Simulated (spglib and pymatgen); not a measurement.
**Tb4Ge6Ir7 in Im-3m**

```cif
data_Ge12Ir14Tb8
_chemical_formula_sum 'Tb8 Ge12 Ir14'
_space_group_name_H-M_alt 'Im-3m'
_space_group_IT_number 229
_space_group_name_Hall '-I 4 2 3'
_cell_length_a 8.37337
_cell_length_b 8.37337
_cell_length_c 8.37337
_cell_angle_alpha 90.000
_cell_angle_beta 90.000
_cell_angle_gamma 90.000
loop_
_atom_site_label
_atom_site_type_symbol
_atom_site_symmetry_multiplicity
_atom_site_Wyckoff_symbol
_atom_site_fract_x
_atom_site_fract_y
_atom_site_fract_z
_atom_site_occupancy
Tb1 Tb 8 c 0.25000 0.25000 0.25000 1
Ge1 Ge 12 e 0.00000 0.00000 0.32018 1
Ir1 Ir 12 d 0.00000 0.25000 0.50000 1
Ir2 Ir 2 a 0.00000 0.00000 0.00000 1
```

Q: What layers does a cut along (111) meet, and what is the surface unit cell?

A: Surface mesh 11.842 Å × 11.842 Å, angle 120.0°, area 121.44 Å². The stacking repeats (up to a lateral shift) every 2.417 Å. Layers (atoms within 0.1 Å grouped), per mesh:

```tsv
layer	height (Å)	atoms	gap to next (Å)
1	0.00	Ge3	0.34
2	0.34	Ir6 Tb4	0.34
3	0.68	Ge3	0.87
4	1.55	Ir	0.87
```

Coordinates from mp-1188834 of the Materials Project (computed, not measured). By spglib and pymatgen, symprec 0.01 Å.
